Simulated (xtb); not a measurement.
C7H15Te, charge +1, singlet, at a GFN2-xTB geometry (a state made from the parent by changing its charge). Base run: GFN2-xTB run with xtb.

The xtb input:
```
$ xtb mol.xyz --gfn 2 --chrg 1 --json

# file mol.xyz
23

C      1.61775775     2.04763322    -0.00130895
C      1.76509846     0.59144349     0.13791622
C      3.13143547     0.07015454     0.31152454
Te     0.26328556    -0.77052176     0.07633651
C     -1.69718349     0.35094050    -0.18245205
C     -1.63320134     1.22684012    -1.41776320
C     -2.68121522    -0.79447600    -0.36754900
C     -1.99422934     1.13310199     1.08174803
H      0.67737352     2.41867883     0.39960791
H      1.63951672     2.30553970    -1.06512202
H      2.44980555     2.57348427     0.46520998
H      3.79642204     0.48974127    -0.44721595
H      3.53078659     0.40921877     1.27220879
H      3.18104701    -1.01799004     0.28037633
H     -1.33898655     0.65510504    -2.29657466
H     -0.95489552     2.06702374    -1.29500668
H     -2.62698673     1.63184551    -1.60593413
H     -2.68701596    -1.46035209     0.49632319
H     -3.68616737    -0.39040142    -0.48094845
H     -2.45266194    -1.37563467    -1.26138106
H     -2.97675157     1.59352183     0.98409765
H     -2.01787836     0.48292223     1.95468922
H     -1.27523044     1.93060152     1.25747789
```

Variants of this job, named by their change:

```csv
change,ΔE vs base (kJ/mol),HOMO-LUMO gap (eV),G_solv (kcal/mol),SCF cycles
base,0.00,2.29,-,15
alpb = benzene,-175.9,2.36,-42.33,15
gbsa = methanol,-210.2,2.39,-51.43,16
alpb = thf,-195.6,2.38,-47.52,15
```

ALPB and GBSA are two models with their own fitted parameters for each solvent, which aren't always the measured dielectric constant.
